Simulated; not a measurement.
Isomers named by SMILES, on B3LYP-D3(BJ)/def2-TZVP minima from an xTB conformer search, which can miss the lowest; no zero-point energy; PBE, r2SCAN and the hybrid carry no dispersion term.

Differences count from MP2/CBS(cc-pV(T+d)Z, cc-pV(Q+d)Z) + ΔCCSD(T)/cc-pV(T+d)Z; MP2/CBS(cc-pVTZ, cc-pVQZ) + ΔCCSD(T)/cc-pVTZ; MP2/CBS(def2-TZVPP, def2-QZVPP) + ΔCCSD(T)/def2-TZVPP, levels with limits of their own (frozen cores; CBS by X⁻³).

Programs: unnamed code, PySCF.

Selection: by lot among our light main-group runs that have an unflagged CCSD(T) value of triple-zeta quality or better and a small T1.

The energy of the highest isomer run above the lowest (kcal/mol):

```json
[
 {"system": "OB(O)[SiH3] over OBO[SiH3]", "comparison level": "29.57"},
 {"system": "CCBCl over CB(C)Cl", "comparison level": "14.14"},
 {"system": "O[Se][SiH3] over O[SiH2][SeH]", "comparison level": "51.54"},
 {"system": "C[O][GaH2] over [CH3][GaH][OH]", "comparison level": "23.42"},
 {"system": "C[O][AlH][OH] over [CH3][Al]([OH])[OH]", "comparison level": "25.82"},
 {"system": "COBCl over CB(O)Cl", "comparison level": "24.96"},
 {"system": "C[Si]C over C=C[SiH3]", "comparison level": "9.78"},
 {"system": "C[NH][AlH][F] over [CH3][Al]([NH2])[F]", "comparison level": "21.76"}
]
```

### Question
How does PBE/def2-TZVPP fare on these: sign and size of its difference for each, and how do r2SCAN/def2-TZVPP, PBE0/def2-TZVPP, wB97M-V/def2-TZVPP, B3LYP/6-31G*, B3LYP/LANL2DZ compare on average?

### Answer
PBE less the value above: OB(O)[SiH3] over OBO[SiH3] -5.83; O[Se][SiH3] over O[SiH2][SeH] -4.35; C[Si]C over C=C[SiH3] -2.62; C[O][GaH2] over [CH3][GaH][OH] -1.14; C[O][AlH][OH] over [CH3][Al]([OH])[OH] -0.91; CCBCl over CB(C)Cl 0.70; C[NH][AlH][F] over [CH3][Al]([NH2])[F] -0.57; COBCl over CB(O)Cl -0.24 kcal/mol. PBE lies above in 1 of 8; its largest difference is -5.83 kcal/mol (OB(O)[SiH3] over OBO[SiH3]), its smallest -0.24 kcal/mol (COBCl over CB(O)Cl). Over these rows, PBE/def2-TZVPP: mean signed -1.871, mean absolute 2.046, median absolute 1.025; r2SCAN/def2-TZVPP: mean signed 0.134, mean absolute 0.702, median absolute 0.706; PBE0/def2-TZVPP: mean signed -0.899, mean absolute 1.205, median absolute 0.717; wB97M-V/def2-TZVPP: mean signed -0.374, mean absolute 0.634, median absolute 0.454; B3LYP/6-31G*: mean signed -4.488, mean absolute 4.820, median absolute 5.036; B3LYP/LANL2DZ: mean signed -3.438, mean absolute 4.850, median absolute 2.824 kcal/mol.

Row by row, each level less the value above:

```csv
system,r2SCAN/def2-TZVPP,PBE0/def2-TZVPP,wB97M-V/def2-TZVPP,B3LYP/6-31G*,B3LYP/LANL2DZ
OB(O)[SiH3] over OBO[SiH3],-1.41,-3.67,-0.08,1.33,-10.31
O[Se][SiH3] over O[SiH2][SeH],0.11,-0.78,0.11,-4.84,-13.84
C[Si]C over C=C[SiH3],0.42,-2.16,-2.52,-0.78,-6.48
C[O][GaH2] over [CH3][GaH][OH],-0.72,-0.69,-0.76,-8.27,-0.44
C[O][AlH][OH] over [CH3][Al]([OH])[OH],-0.14,-0.74,-0.66,-9.12,-0.38
CCBCl over CB(C)Cl,1.40,0.66,0.57,-1.29,2.71
C[NH][AlH][F] over [CH3][Al]([NH2])[F],0.69,-0.37,0.03,-5.23,2.94
COBCl over CB(O)Cl,0.73,0.56,0.34,-7.71,-1.71
```
